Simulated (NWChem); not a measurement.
Molecule: CHF2NO2Si; SMILES F[Si](N=C=O)(F)O

```xyz
8

O     -0.0977    -3.2871    -0.0020
C     -0.0552    -2.1254    -0.0012
N     -0.0072    -0.9274    -0.0002
Si     0.0156     0.7529     0.0005
O     -1.5140     1.3002     0.0247
F      0.8459     1.2850     1.2638
F      0.8058     1.2875    -1.2873
H     -1.6674     2.2496     0.0213
```
Atoms are numbered in this order, from 1.

Computed with NWChem. Structure relaxed at the PBE0/def2-SVP level. Level: PBE0/def2-SVP with SMD (1 M gas to 1 M solution), gas-phase geometry. Reactions with the solvent are ignored.

**Question.** Order these by “dipole in solution (D)”, lowest first: N,N-dimethylformamide; acetonitrile; water.

**Answer.** N,N-dimethylformamide (2.44), acetonitrile (2.49), water (2.69)
